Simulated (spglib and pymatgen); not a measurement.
```cif
data_Cu2O8W2
_chemical_formula_sum 'Cu2 W2 O8'
_space_group_name_H-M_alt 'P-1'
_space_group_IT_number 2
_space_group_name_Hall '-P 1'
_cell_length_a 4.73309
_cell_length_b 4.97806
_cell_length_c 5.92602
_cell_angle_alpha 87.073
_cell_angle_beta 83.255
_cell_angle_gamma 86.620
loop_
_atom_site_label
_atom_site_type_symbol
_atom_site_symmetry_multiplicity
_atom_site_Wyckoff_symbol
_atom_site_fract_x
_atom_site_fract_y
_atom_site_fract_z
_atom_site_occupancy
Cu1 Cu 2 i 0.50143 0.25304 0.33926 1
W1 W 2 i 0.00813 0.74686 0.17036 1
O1 O 2 i 0.25082 0.57271 0.35337 1
O2 O 2 i 0.78372 0.43049 0.11950 1
O3 O 2 i 0.27015 0.09223 0.61630 1
O4 O 2 i 0.21556 0.05642 0.09006 1
```

Q: Decompose the zone-centre vibrations into irreducible representations and say which are IR or Raman active.

A: Point group -1, 12 atoms in the primitive cell, 36 modes. Γ = 18Ag + 18Au. Acoustic: 3Au. IR active: 15Au. Raman active: 18Ag. Silent: none. (Labels as in phonopy's character tables, standard setting.)

Structure: Materials Project mp-22773, relaxed with DFT. Analysis: spglib and pymatgen, 0.01 Å.
